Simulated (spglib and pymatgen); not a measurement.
# CsAl(MoO₄)₂: a form to analyse

CsAl(MoO4)2: trigonal, a = 5.6503 Å, b = 5.6503 Å, c = 8.2648 Å, α = 90.00°, β = 90.00°, γ = 120.00°.

Q: Compute d for (132) and (3 0 -2) and their interplanar angle.

A: d(132) = 1.289 Å, d(3 0 -2) = 1.517 Å, angle between normals 60.1°; both lie in the zone [-6 8 -9].

Q: Give the spacings of the planes (-2 1 1) and (3 0 -1) and the angle between them.

A: d(-2 1 1) = 2.673 Å, d(3 0 -1) = 1.600 Å, angle between normals 150.1°; both lie in the zone [-1 1 -3].

Q: Compute d for (1 1 -2) and (322) and their interplanar angle.

A: d(1 1 -2) = 2.332 Å, d(322) = 1.083 Å, angle between normals 50.0°; both lie in the zone [6 -8 -1].

Structure: Materials Project mp-505784, relaxed with DFT. (spglib and pymatgen; tolerance 0.01 Å.)
